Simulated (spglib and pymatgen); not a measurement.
Ce(ErS₂)₃ structure problem

```cif
data_Ce2Er6S12
_chemical_formula_sum 'Ce2 Er6 S12'
_space_group_name_H-M_alt 'P21/m'
_space_group_IT_number 11
_space_group_name_Hall '-P 2yb'
_cell_length_a 11.00379
_cell_length_b 3.94896
_cell_length_c 11.26221
_cell_angle_alpha 90.000
_cell_angle_beta 108.671
_cell_angle_gamma 90.000
loop_
_atom_site_label
_atom_site_type_symbol
_atom_site_symmetry_multiplicity
_atom_site_Wyckoff_symbol
_atom_site_fract_x
_atom_site_fract_y
_atom_site_fract_z
_atom_site_occupancy
Ce1 Ce 2 e 0.55010 0.75000 0.19460 1
Er1 Er 2 e 0.17910 0.75000 0.00070 1
Er2 Er 2 e 0.05720 0.25000 0.66660 1
Er3 Er 2 e 0.33900 0.25000 0.41260 1
S1 S 2 e 0.02160 0.25000 0.88800 1
S2 S 2 e 0.30350 0.75000 0.25030 1
S3 S 2 e 0.10650 0.25000 0.44200 1
S4 S 2 e 0.58220 0.25000 0.40780 1
S5 S 2 e 0.76800 0.25000 0.22980 1
S6 S 2 e 0.37970 0.25000 0.03540 1
```

Task: Compute the powder pattern for neutron radiation (λ = 1.5401 Å).

Result: Simulated powder pattern, neutron, λ = 1.5401 Å (kinematic, ideal powder, no thermal factors, coherent scattering alone; the 30 strongest lines at most, above 1 %, up to 2θ = 90°):

```json
[
 {"2θ (°)": "16.35", "I/Imax (%)": "32", "hkl": "(-2 0 1)"},
 {"2θ (°)": "23.68", "I/Imax (%)": "50", "hkl": "(-1 0 3)"},
 {"2θ (°)": "24.24", "I/Imax (%)": "64", "hkl": "(-3 0 1)"},
 {"2θ (°)": "26.39", "I/Imax (%)": "79", "hkl": "(111)"},
 {"2θ (°)": "30.94", "I/Imax (%)": "24", "hkl": "(112)"},
 {"2θ (°)": "31.10", "I/Imax (%)": "89", "hkl": "(211)"},
 {"2θ (°)": "32.41", "I/Imax (%)": "38", "hkl": "(-2 0 4)"},
 {"2θ (°)": "33.88", "I/Imax (%)": "34", "hkl": "(013)"},
 {"2θ (°)": "34.34", "I/Imax (%)": "64", "hkl": "(310)"},
 {"2θ (°)": "36.98", "I/Imax (%)": "32", "hkl": "(113)"},
 {"2θ (°)": "39.83", "I/Imax (%)": "24", "hkl": "(-4 0 4)"},
 {"2θ (°)": "41.47", "I/Imax (%)": "44", "hkl": "(410)"},
 {"2θ (°)": "42.48", "I/Imax (%)": "100", "hkl": "(-4 1 3)"},
 {"2θ (°)": "44.02", "I/Imax (%)": "64", "hkl": "(114)"},
 {"2θ (°)": "45.91", "I/Imax (%)": "91", "hkl": "(020)"},
 {"2θ (°)": "46.52", "I/Imax (%)": "50", "hkl": "(-2 1 5)"},
 {"2θ (°)": "46.95", "I/Imax (%)": "50", "hkl": "(501)"},
 {"2θ (°)": "49.23", "I/Imax (%)": "25", "hkl": "(412)"},
 {"2θ (°)": "52.58", "I/Imax (%)": "32", "hkl": "(-3 2 1)"},
 {"2θ (°)": "57.31", "I/Imax (%)": "28", "hkl": "(-2 2 4)"},
 {"2θ (°)": "65.56", "I/Imax (%)": "39", "hkl": "(-7 1 4)"},
 {"2θ (°)": "67.03", "I/Imax (%)": "26", "hkl": "(125)"},
 {"2θ (°)": "67.76", "I/Imax (%)": "57", "hkl": "(521)"},
 {"2θ (°)": "80.43", "I/Imax (%)": "27", "hkl": "(-3 1 9)"},
 {"2θ (°)": "82.58", "I/Imax (%)": "37", "hkl": "(-4 3 3)"},
 {"2θ (°)": "83.04", "I/Imax (%)": "25", "hkl": "(-9 1 2)"},
 {"2θ (°)": "83.65", "I/Imax (%)": "25", "hkl": "(134)"},
 {"2θ (°)": "84.41", "I/Imax (%)": "26", "hkl": "(-8 1 7)"},
 {"2θ (°)": "85.91", "I/Imax (%)": "38", "hkl": "(516)+(308)"},
 {"2θ (°)": "86.13", "I/Imax (%)": "33", "hkl": "(-8 2 3)"}
]
```

Coordinates from mp-1189064 of the Materials Project (computed, not measured). By spglib and pymatgen, symprec 0.01 Å.
